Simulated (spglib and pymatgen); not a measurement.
NaIn: cubic, a = 7.3159 Å, b = 7.3159 Å, c = 7.3159 Å, α = 90.00°, β = 90.00°, γ = 90.00°.

Task: Compute d for (-2 3 1) and (223) and their interplanar angle.

Result: d(-2 3 1) = 1.955 Å, d(223) = 1.774 Å, angle between normals 71.1°; both lie in the zone [7 8 -10].

Task: Give the spacings of the planes (2 1 -2) and (100) and the angle between them.

Result: d(2 1 -2) = 2.439 Å, d(100) = 7.316 Å, angle between normals 48.2°; both lie in the zone [0 -2 -1].

Task: Give the spacings of the planes (-1 0 1) and (2 -1 3) and the angle between them.

Result: d(-1 0 1) = 5.173 Å, d(2 -1 3) = 1.955 Å, angle between normals 79.1°; both lie in the zone [151].

Structure: Materials Project mp-20628, relaxed with DFT. By spglib and pymatgen, symprec 0.01 Å.
